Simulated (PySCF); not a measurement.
FSi, SMILES F[Si] (connectivity only; charge and spin as stated), charge +1, multiplicity 1. Atoms are numbered in the order given.

```xyz
2

Si     0.0000     0.0000    -0.6036
F      0.0000     0.0000     0.9389
```
Charge +1, spin multiplicity 1.

Geometry: B3LYP-D3(BJ)/def2-TZVPD.

Calculation: SMD-M06-2X/6-31G* (PySCF).

Solvation free energies are E(SMD) − E(gas) at the gas-phase geometry, for 1 M in both phases.

Question: Estimate the solvation free energies in water, cyclohexanone, methanol. (Estimate from the structure and the level; the computed values follow.)

Answer: 
```json
[
 {"solvent": "water", "ΔG(solv) (kcal/mol)": "-66.9", "its non-electrostatic (CDS) part": "0.8"},
 {"solvent": "cyclohexanone", "ΔG(solv) (kcal/mol)": "-64.3", "its non-electrostatic (CDS) part": "-0.2"},
 {"solvent": "methanol", "ΔG(solv) (kcal/mol)": "-67.0", "its non-electrostatic (CDS) part": "-0.6"}
]
```
